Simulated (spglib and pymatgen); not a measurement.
## Sm₃Ga₂Sn₃: one structure

```yaml
crystal:
  lattice:
    - [4.97975, -4.00558, 0.00000]
    - [4.97975, 4.00558, 0.00000]
    - [0.00000, 0.00000, 10.05442]
  atoms:
    - { symbol: Sm, position: [0.14128, 0.85872, 0.75000] }
    - { symbol: Sm, position: [0.85872, 0.14128, 0.25000] }
    - { symbol: Sm, position: [0.29861, 0.29861, 0.00000] }
    - { symbol: Sm, position: [0.70139, 0.70139, 0.00000] }
    - { symbol: Sm, position: [0.70139, 0.70139, 0.50000] }
    - { symbol: Sm, position: [0.29861, 0.29861, 0.50000] }
    - { symbol: Ga, position: [0.81931, 0.18069, 0.95676] }
    - { symbol: Ga, position: [0.18069, 0.81931, 0.04324] }
    - { symbol: Ga, position: [0.18069, 0.81931, 0.45676] }
    - { symbol: Ga, position: [0.81931, 0.18069, 0.54324] }
    - { symbol: Sn, position: [0.59498, 0.00564, 0.75000] }
    - { symbol: Sn, position: [0.40502, 0.99436, 0.25000] }
    - { symbol: Sn, position: [0.00564, 0.59498, 0.25000] }
    - { symbol: Sn, position: [0.99436, 0.40502, 0.75000] }
    - { symbol: Sn, position: [0.52846, 0.47154, 0.75000] }
    - { symbol: Sn, position: [0.47154, 0.52846, 0.25000] }
```

Problem. Compute the reciprocal basis b1, b2, b3 (a_i·b_j = 2π δ_ij).

Solution. rows in 1/Å:
```
 0.6309  -0.7843   0.0000
 0.6309   0.7843   0.0000
 0.0000   0.0000   0.6249
```

Zone volume 0.6184 Å⁻³.

Problem. How many irreducible k-points remain of a Γ-centred 8×8×6 mesh, with time reversal?

Solution. 84 of 384.

Coordinates from mp-1208826 of the Materials Project (computed, not measured). (spglib and pymatgen; tolerance 0.01 Å.)
